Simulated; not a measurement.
## 1T-TiSTe bilayer (like faces together) in a perpendicular field

Aim: how the 1T-TiSTe bilayer (like faces together) screens a field along its normal, and what the field does to its bands. A positive field points along +c.

Main program and level: unnamed code; plane-wave DFT, PBE-D4, built-in PAW, in the first sound run; inputs show where later runs differ.

This is a report of a sequence of runs, with most program output left out.

## 1. Set-up

The cell holds 6 atoms: 2 Te, 2 Ti and 2 S. Its edges and angles: a = 3.580 Å, b = 3.580 Å, c = 50.443 Å, α = 90.0°, β = 90.0°, γ = 120.0°. Regions: layer 1: 1T-TiSTe, 3 atoms (1 Te, 1 Ti and 1 S); layer 2: 1T-TiSTe, 3 atoms (1 Te, 1 Ti and 1 S). Vacuum lies along c.

## 2. Relaxing the slab

The starting cell is a guess, so the in-plane lattice and the atoms are relaxed first, with the slab cut off from its images along the normal.

Contents of input.yaml:

```yaml
crystal:
  lattice:
    - [3.58, 0.0, 0.0]
    - [-1.79, 3.1003709455, 0.0]
    - [0.0, 0.0, 50.4434986569]
  atoms:
    - { symbol: Te, position: [0.6666666667, 0.3333333333, 0.4034216607] }
    - { symbol: Ti, position: [0.0, 0.0, 0.4420328283] }
    - { symbol: S, position: [0.3333333333, 0.6666666667, 0.4702637597] }
    - { symbol: Te, position: [0.0, 0.0, 0.5965783393] }
    - { symbol: Ti, position: [0.3333333333, 0.6666666667, 0.5579671717] }
    - { symbol: S, position: [0.6666666667, 0.3333333333, 0.5297362403] }
  periodic: [true, true, false]
kpoints:
  mp_grid: { grid: [12, 12, 1] }
hamiltonian:
  xc: pbe
  dispersion: d4
scf:
  occupations: { method: fermi_dirac, width: 0.05 }
  convergence: { dr2_threshold: 1.0e-09 }
relax:
  f_tol: 0.004
  max_steps: 90
  cell: {}
output:
  write_potential: true
  write_density: true
  volumetric_format: npy
```

Launch:

```sh
> dft run input.yaml --threads 4 --pin off --max-ram 6144MiB --backend cpu --events-out ev --progress --plain --runs-dir out
```

Elapsed: 70 s, on 4 threads of Intel Xeon Platinum 8488C (Sapphire Rapids), shared host; peak memory 1.1 GiB.

The steps of the relaxation:

```tsv
step	energy less that of the first step (eV)	largest force component (eV/Å)	volume (Å³)
1	0.0000	1.6372	559.89
2	-0.2867	0.9705	556.77
3	-0.4107	0.0545	549.36
4	-0.4111	0.0130	549.47
5	-0.4111	0.0053	549.99
6	-0.4111	0.0012	550.11
7*	-0.4108	0.0013	550.11
```

Relaxation steps marked * repeat the geometry before them on a plane-wave basis chosen anew for their cell, so energy and pressure can jump there.

Forces are held to the 6 operations that the run works with; a distortion that breaks them can't arise in this run.

```tsv
cell as run	before	after	change
a (Å)	3.580	3.549	-0.9 %
b (Å)	3.580	3.549	-0.9 %
```

The atoms that moved most (Å, along periodic axes as changes of fractional coordinates times the final cell, across vacuum about the mean position):

```tsv
atom	dx	dy	dz	length
Te1	0.000	0.000	0.246	0.246
Te4	0.000	0.000	-0.246	0.246
Ti2	0.000	0.000	0.199	0.199
Ti5	0.000	0.000	-0.198	0.198
```

The relaxed structure:

```xyz
6
Lattice="3.5486 0.0000 0.0000 -1.7743 3.0732 0.0000 0.0000 0.0000 50.4435" Properties=species:S:1:pos:R:3
Te    1.7743    1.0244   20.5962
Ti    0.0000    0.0000   22.4966
S     0.0000    2.0488   23.7252
Te    0.0000    0.0000   29.8477
Ti    0.0000    2.0488   27.9475
S     1.7743    1.0244   26.7174
```

Numbers from this step:

| Item | Value |
| --- | --- |
| energy at zero smearing | -20771.3231 eV |

The lattice constant a goes from 3.580 to 3.549 Å.

## 3. Atoms held, field 0, start network

A sawtooth potential applies the field, turning back in the middle of the vacuum. With the dipole correction the typed value is the field outside the slab. The induced dipole is small, so the SCF threshold is tight.

The cell differs from the one that the last finished run ended in (c 50.443 → 27.252 Å).

Contents of input.yaml:

```yaml
crystal:
  lattice:
    - [3.5486134937, 0.0, 0.0]
    - [-1.7743067469, 3.0731894338, 0.0]
    - [0.0, 0.0, 27.2515944053]
  atoms:
    - { symbol: Te, position: [0.6666666667, 0.3333333333, 0.330255906] }
    - { symbol: Ti, position: [0.0, 0.0, 0.399991804] }
    - { symbol: S, position: [0.3333333333, 0.6666666667, 0.4450769897] }
    - { symbol: Te, position: [0.0, 0.0, 0.669744094] }
    - { symbol: Ti, position: [0.3333333333, 0.6666666667, 0.6000128436] }
    - { symbol: S, position: [0.6666666667, 0.3333333333, 0.5548740807] }
kpoints:
  mp_grid: { grid: [18, 18, 1] }
  band_path:
    path: [[0, 0, 0], [0.5, 0, 0], [0.33333333, 0.33333333, 0], [0, 0, 0]]
    npoints: 16
hamiltonian:
  xc: pbe
  dispersion: d4
scf:
  occupations: { method: fermi_dirac, width: 0.02585 }
  convergence: { dr2_threshold: 1.0e-10 }
efield:
  axis: 3
  dipole_correction: true
  ramp_position: 0.97
  ramp_width: 0.06
  amplitude: 0
output:
  dos: { projected: true, e_range: [-6, 5] }
  bader: true
  write_potential: true
  write_density: true
  volumetric_format: npy
  elf: true
```

Elapsed: 28 s, on 4 threads; peak memory 0.96 GiB.

This step gave:

```yaml
energy_at_zero_smearing: -20771.3252 eV
work_function_upper_face: 4.591 eV
dipole_along_the_normal: -2.39e-4 e·Å
```

Running mean over a fixed 2.7 Å (it still follows the layers) of the planar mean; the ramp of the sawtooth is left out. The electron's electrostatic potential energy less the Fermi level by z:

```tsv
z (Å)	electron's electrostatic potential energy less the Fermi level (eV)
3.5	4.59
4.0	4.59
4.5	4.59
5.0	4.58
5.5	4.57
6.0	4.50
6.5	4.24
7.0	3.26
7.5	1.99
8.0	1.04
8.5	-0.504
9.0	-1.93
9.5	-3.54
10.0	-4.65
10.5	-6.09
11.0	-6.82
11.5	-6.68
12.0	-5.06
12.5	-2.66
13.0	-0.538
13.5	0.461
14.0	0.160
14.5	-1.52
15.0	-3.86
15.5	-6.03
16.0	-6.85
16.5	-6.59
17.0	-5.32
17.5	-4.12
18.0	-2.76
18.5	-1.20
19.0	0.293
19.5	1.57
20.0	2.54
20.5	3.88
21.0	4.42
21.5	4.55
22.0	4.58
22.5	4.59
23.0	4.59
23.5	4.59
24.0	4.59
```

The density of states has structure finer than the step of the table below, so its rows give means over 0.2 eV, whole bins alone (the curve runs from -6 to 1.94 eV). Peaks (eV: height): -4.54: 16.0, -3.66: 18.3, -3.05: 22.0, -2.25: 13.3, -1.70: 10.2, 1.17: 35.9, 1.31: 26.2.

Table of density of states by energy, zero at the Fermi level; means over each step:

```tsv
energy (eV)	density of states (states/eV a cell)
-5.8	0
-5.6	0.452
-5.4	1.95
-5.2	2.85
-5.0	3.77
-4.8	5.37
-4.6	7.66
-4.4	7.61
-4.2	5.05
-4.0	1.93
-3.8	2.41
-3.6	8.02
-3.4	6.06
-3.2	10.1
-3.0	10.4
-2.8	1.16
-2.6	1.98
-2.4	2.85
-2.2	8.33
-2.0	6.06
-1.8	5.95
-1.6	4.44
-1.4	2.56
-1.2	2.32
-1.0	3.17
-0.8	2.49
-0.6	1.61
-0.4	1.22
-0.2	0.957
0.0	2.90
0.2	5.79
0.4	7.93
0.6	3.67
0.8	0.666
1.0	8.41
1.2	18.0
1.4	11.0
1.6	2.43
1.8	6.4e-4
```

Projected DOS per atom over height of the atomic layer and energy from the Fermi level. Layers: Te Ti S S Ti Te from below.

Ten even steps from '0' (0.00 states/eV) to '9' (5.18 states/eV), each cell a mean:
```
000000
150061
290092
010010
050050
020020
000000
000000
100001
100001
301103
311113
000001
112311
125421
113211
000100
212212
013311
001100
000000
000000
```
Columns: height of the atomic layer (Å) from 9 to 18.3 (not evenly spaced); rows upwards: energy from the Fermi level (eV) from -5.96 to 1.96.

Electronic bands along the path, in eV, zero at the Fermi level:

```tsv
point	band 31	band 32	band 33	band 34	band 35	band 36	band 37	band 38
Γ	0.20	0.20	0.21	0.21	0.86	0.94	0.94	1.01
halfway	-1.72	-1.57	-0.62	-0.60	0.20	0.21	1.16	1.21
M	-2.25	-2.22	-0.89	-0.86	-0.05	-0.03	1.15	1.16
halfway	-2.32	-2.31	-2.14	-2.08	0.44	0.45	1.14	1.15
K	-2.67	-2.57	-2.36	-2.36	0.84	0.84	0.93	0.95
halfway	-1.69	-1.62	-1.38	-1.37	0.34	0.43	0.94	0.98
Γ	0.20	0.20	0.21	0.21	0.86	0.94	0.94	1.01
```

ELF in the ca plane at fractional y = 0.000, with atoms of Ti and Te within 0.2 Å of it. It is the smooth field of the valence electrons, not physical close to the nuclei.

Values, 5 rows by 16 columns, each cell a mean:
```
0.00 0.00 0.00 0.00 0.00 0.03 0.17 0.30 0.36 0.42 0.15 0.05 0.05 0.15 0.22 0.51
0.00 0.00 0.00 0.00 0.02 0.24 0.56 0.57 0.31 0.30 0.64 0.20 0.37 0.61 0.15 0.45
0.00 0.00 0.00 0.00 0.04 0.40 0.66 0.54 0.42 0.50 0.77 0.28 0.52 0.74 0.15 0.23
0.00 0.00 0.00 0.00 0.01 0.16 0.46 0.54 0.28 0.28 0.51 0.15 0.27 0.49 0.17 0.52
0.00 0.00 0.00 0.00 0.00 0.02 0.10 0.21 0.35 0.41 0.09 0.03 0.02 0.08 0.24 0.47
```
Columns run along c (16.0 Å, from fractional 0.07 to 0.66 of the cell), rows up along a (3.5 Å). Atoms in or near the plane, at fractional coordinates: Ti at (0.40, 0.00).

Electrostatic potential energy in the ca plane at fractional y = 0.000, with atoms of Ti and Te within 0.2 Å of it. With pseudopotentials it is smooth inside the atoms' cores, unlike the true potential.

Values in eV, 5 rows by 16 columns, each cell a mean:
```
  0 -22 -16   4   7   6   4   2  -7  -4   1   6   7   7   7   7
 -1  -3  -1   3   6   4   0  -1  -2  -4   5   6   7   7   7   7
 -4   3   1   2   6   2  -3  -4   2   4   6   6   7   7   7   7
  0  -9  -5   4   6   5   2   0  -6  -8   4   6   7   7   7   7
 -1 -24 -18   4   7   6   5   2  -5  -1   0   6   7   7   7   7
```
Columns run along c (16.0 Å, from fractional 0.34 to 0.93 of the cell; values clipped at the 3rd and 97th percentile), rows up along a (3.5 Å). Atoms in or near the plane, at fractional coordinates: Ti at (0.40, 0.00), Te at (0.67, 0.00).

Valence density in the ca plane at fractional y = 0.000, with atoms of Ti and Te within 0.2 Å of it. It is the smooth field of the valence electrons, not physical close to the nuclei.

Ten steps, logarithmic in the rise over the least value, from '0' (0 e/Å³) to '9' (14 e/Å³), each cell a mean:
```
00000000000000011137886210000000000112479963
00000000000001111224553211000001111112346542
00000000000001222221222221100011222111223221
00000000000012232221112222100112332211111110
00000000000012233221112222100122333221111110
00000000000011222221112221100012222211222211
00000000000001122222332211000001111112234432
00000000000000111136775210000000011112368753
00000000000000011147986210000000000112489973
```
Columns run along c (16.0 Å, from fractional 0.13 to 0.72 of the cell), rows up along a (3.5 Å). Atoms in or near the plane, at fractional coordinates: Ti at (0.40, 0.00), Te at (0.67, 0.00).

The work function of the upper face is 4.59 eV.

## 4. Atoms held, field 0.1 V/Å

Edit input.yaml of step 3 so:

```diff
@@ -26,8 +26,6 @@
   dipole_correction: true
-  ramp_position: 0.97
-  ramp_width: 0.06
-  amplitude: 0
+  ramp_position: 0.9662
+  ramp_width: 0.0675
+  amplitude: 0.1
 output:
-  dos: { projected: true, e_range: [-6, 5] }
-  bader: true
   write_potential: true
@@ -35,2 +33 @@
   volumetric_format: npy
-  elf: true
```

The job ended after 17 s (4 threads; peak memory 0.92 GiB; 64 s of CPU time).

The dipole is 0.0710 e·Å.

## 5. Atoms held, field -0.1 V/Å

Edit input.yaml of step 4 so:

```diff
@@ -28,3 +28,3 @@
   ramp_width: 0.0675
-  amplitude: 0.1
+  amplitude: -0.1
 output:
```

The job ended after 16 s (4 threads; peak memory 0.92 GiB).

The dipole is -0.0714 e·Å.

## 6. Single point, field 0.2 V/Å

Edit input.yaml of step 5 so:

```diff
@@ -28,3 +28,3 @@
   ramp_width: 0.0675
-  amplitude: -0.1
+  amplitude: 0.2
 output:
```

Run time: 16 s. Hardware: 4 threads; peak memory 0.92 GiB.

The dipole is 0.142 e·Å.

## 7. Single point, field -0.2 V/Å

Edit input.yaml of step 6 so:

```diff
@@ -28,3 +28,3 @@
   ramp_width: 0.0675
-  amplitude: 0.2
+  amplitude: -0.2
 output:
```

The job ended after 15 s (4 threads; peak memory 0.9 GiB).

The dipole is -0.143 e·Å.

## 8. Atoms held, field 0.35 V/Å

Edit input.yaml of step 7 so:

```diff
@@ -26,6 +26,8 @@
   dipole_correction: true
-  ramp_position: 0.9662
-  ramp_width: 0.0675
-  amplitude: -0.2
+  ramp_position: 0.9447
+  ramp_width: 0.1105
+  amplitude: 0.35
 output:
+  dos: { projected: true, e_range: [-6, 5] }
+  bader: true
   write_potential: true
@@ -33 +35,2 @@
   volumetric_format: npy
+  elf: true
```

Wall time 30 s (4 threads); peak memory 0.96 GiB.

The dipole is 0.249 e·Å.

## 9. Response, atoms held

This step: plane-wave DFT, PBE-D4, built-in PAW; response to a field along the normal, atoms held.

The dipoles give the slope, and the difference of two potentials shows where the field is screened.

Numbers from this step:

| Item | Value |
| --- | --- |
| equivalent conductor thickness p/(ε₀AE) | 11.81 Å |
| distance between the outer atoms | 9.252 Å |

Table of dipole of the cell by applied field:

```tsv
applied field (V/Å)	dipole of the cell (e·Å)
-0.200	-0.143
-0.100	-0.0714
0.000	-2.4e-4
0.100	0.0710
0.200	0.142
0.350	0.249
```

Local field over the applied field, running mean. From the potentials at -0.1 and 0.1 V/Å; running mean over 2.5 Å. Table of local field over applied field by z:

```tsv
z (Å)	local field over applied field
4.5	0.997
5.0	0.992
5.5	0.977
6.0	0.940
6.5	0.860
7.0	0.725
7.5	0.558
8.0	0.384
8.5	0.221
9.0	0.0981
9.5	0.0404
10.0	0.0213
10.5	0.0161
11.0	0.0181
11.5	0.0234
12.0	0.0216
12.5	0.0184
13.0	0.0168
13.5	0.0173
14.0	0.0169
14.5	0.0172
15.0	0.0194
15.5	0.0233
16.0	0.0210
16.5	0.0161
17.0	0.0174
17.5	0.0287
18.0	0.0611
18.5	0.151
19.0	0.299
19.5	0.470
20.0	0.642
20.5	0.798
21.0	0.907
21.5	0.962
22.0	0.986
22.5	0.995
23.0	0.998
```

Electrons, planar mean, per unit field. Table of induced electron density by z:

```tsv
z (Å)	induced electron density (e/Å³ per V/Å)
4.5	1.2e-5
5.0	3.8e-5
5.5	1.1e-4
6.0	3.0e-4
6.5	7.6e-4
7.0	0.00173
7.5	0.00310
8.0	0.00298
8.5	9.7e-4
9.0	7.6e-4
9.5	5.9e-4
10.0	-3.0e-4
10.5	-6.2e-4
11.0	1.9e-4
11.5	2.5e-4
12.0	1.4e-4
12.5	-7.7e-5
13.0	-1.2e-4
13.5	-3.5e-5
14.0	9.1e-5
14.5	1.0e-4
15.0	2.0e-5
15.5	-2.9e-4
16.0	1.5e-6
16.5	5.4e-5
17.0	6.3e-4
17.5	-3.1e-4
18.0	-5.5e-4
18.5	-8.7e-4
19.0	-0.00186
19.5	-0.00340
20.0	-0.00243
20.5	-0.00117
21.0	-4.8e-4
21.5	-1.8e-4
22.0	-6.4e-5
22.5	-2.2e-5
23.0	-6.9e-6
```

By hand: between -0.1 and 0.1 V/Å the dipole changes by 0.1424 e·Å, a slope of 0.7121 e·Å²/V. A perfect conductor of thickness t has p = ε₀AEt, so t = 180.95 × 0.7121 / 10.906 = 11.81 Å (e/ε₀ = 180.95 V·Å, A in Å²).

The induced dipole is that of a conductor 11.81 Å thick.

## 10. With spin-orbit coupling, k-mesh 12×12×1

This step: plane-wave DFT, PBE, fully relativistic PAW with spin-orbit coupling.

Heavy atoms split their bands by spin-orbit coupling, so this run uses fully relativistic files and two-component states.

Contents of input.yaml:

```yaml
crystal:
  lattice:
    - [3.5486134937, 0.0, 0.0]
    - [-1.7743067469, 3.0731894338, 0.0]
    - [0.0, 0.0, 27.2515944053]
  atoms:
    - { symbol: Te, position: [0.6666666667, 0.3333333333, 0.330255906] }
    - { symbol: Ti, position: [0.0, 0.0, 0.399991804] }
    - { symbol: S, position: [0.3333333333, 0.6666666667, 0.4450769897] }
    - { symbol: Te, position: [0.0, 0.0, 0.669744094] }
    - { symbol: Ti, position: [0.3333333333, 0.6666666667, 0.6000128436] }
    - { symbol: S, position: [0.6666666667, 0.3333333333, 0.5548740807] }
kpoints:
  mp_grid: { grid: [12, 12, 1] }
  band_path: { path: [[0, 0, 0], [0.12, 0, 0]], npoints: 24 }
hamiltonian:
  xc: pbe
  pseudopotentials: { kind: paw_fr }
magnetization:
  noncollinear: true
  spin_orbit: true
scf:
  occupations: { method: fermi_dirac, width: 0.02585 }
  convergence: { dr2_threshold: 1.0e-09 }
efield:
  axis: 3
  dipole_correction: true
  ramp_position: 0.97
  ramp_width: 0.06
  amplitude: 0
output:
  write_potential: true
  write_density: true
  volumetric_format: npy
```

Run time: 58 s. Hardware: 4 threads; peak memory 2.6 GiB; 3.8 min of CPU time.

This step gave:

| Quantity | Value |
| --- | --- |
| energy at zero smearing | -20775.0651 eV |
| work function, upper face | 4.594 eV |
| dipole along the normal | -3.04e-4 e·Å |

The electronic bands at the labelled points (eV, zero at the Fermi level):

```tsv
point	band 59	band 60	band 61	band 62	band 63	band 64	band 65	band 66
Γ	-1.88	-1.88	0.22	0.22	0.22	0.22	0.23	0.23
halfway	-1.83	-1.83	-0.03	-0.02	0.00	0.01	0.11	0.11
end	-1.74	-1.74	-0.67	-0.66	-0.62	-0.61	-0.14	-0.14
```

The work function of the upper face is 4.59 eV.

## 11. Spin splitting near the zone centre, field 0

This step: plane-wave DFT, PBE, fully relativistic PAW with spin-orbit coupling; spin splitting near the zone centre.

Levels that meet at the zone centre are followed outwards; a split that grows in proportion to k gives the Rashba parameter as ΔE/2k.

This step gave:

```yaml
largest_split_over_2k_that_stays_linear_in_k: 0.02283 eV Å
```

Groups of levels that meet at the zone centre and whose split, tested at two k, grows in proportion to k or stays under 1 meV; groups that fail this test are left out. Spin splitting, by row:

```tsv
level at the first point (eV from the Fermi level)	states	split at k = 0.031 1/A (eV)	split over 2k (eV Å)
-2.495	2	2.00e-4	0
-1.881	2	0	0
0.216	2	0.001	0.0163
0.2319	2	4.00e-4	0
0.7201	2	0.0014	0.02283
0.7768	2	0.001	0.0163
1.165	2	0	0
1.241	2	0	0
1.369	2	2.00e-4	0
```

(Part 1 of 2 ends here.)

[Logs are printed without paths, hosts, clocks, repeated set-up lines and the standing remarks that a program may print on its own settings, such as how far it seeks lower states.]

[Hosts, paths, dates, database ids (printed as entryN), source tags and the programs' standing remarks are cut or masked in the printed files.]

[Maps of the electrostatic potential energy from the program leave out the sawtooth potential of an applied field or a dipole correction, so their vacuum need not be flat; planar profiles and work functions include it.]

[The density of states shown here was stored with 400 of the rows of the run's finer table, so its peaks can read low, often by over a quarter, or be missed, and its means over a window can be off by a tenth or more.]
